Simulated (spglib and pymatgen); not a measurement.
An unreduced description of a crystal follows.

```
CELL_PARAMETERS angstrom
     -4.83798     0.00000    11.01107
     -2.41899    -2.41899    -5.50554
      4.83798     0.00000     0.00000
ATOMIC_POSITIONS crystal
  Ba 0.07331 0.24838 0.62739
  Ni 0.73215 0.24838 0.28623
  Sn 0.32242 0.24838 0.37650
  Sn 0.49965 0.24838 0.05373
  Sn 0.82242 0.24838 0.87650
```

Question: What is the symmetry of this crystal? Give space group, standard cell and sites.

Answer: Tetragonal, point group 4mm, Pearson symbol tI10; the primitive cell holds 5 atoms. Sites, in one of the equivalent choices of origin:

Space group I4mm (No. 107); a = b = 4.8380 Å, c = 11.0111 Å, α = β = γ = 90.00°

```tsv
atom	site	symmetry	x	y	z
Ba	2a	4mm	0.0000	0.0000	0.0010
Ni	2a	4mm	0.0000	0.0000	0.6598
Sn	4b	2mm.	0.0000	0.5000	0.2501
Sn	2a	4mm	0.0000	0.0000	0.4273
```

The structure is the DFT-relaxed one (GGA, GGA+U or r2SCAN) of Materials Project entry mp-11879. Worked out with spglib and pymatgen to 0.01 Å.
